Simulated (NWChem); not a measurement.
|  | SMILES | formula | geometry optimised at |
|---|---|---|---|
| A | C=C(Cl)Br | C2H2BrCl | PBE0/def2-SVP |
| B | [Br][SnH] | SnHBr, singlet | PBE0/def2-SVP |
| C | CC[TeH] | C2H6Te | PBE0/def2-SVP |
| D | C[SiH](C)P | C2H9PSi | B3LYP/6-31G* (spherical d) |

### Question
Rank by vertical ionisation energy (ΔSCF), lowest first, as NWChem gives it at M06-2X/def2-SVP; def2 core potentials past Kr. Flexible species stand in one conformer each, which need not be the lowest.

### Answer
C (8.08 eV), B (8.98 eV), D (9.26 eV), A (9.81 eV)
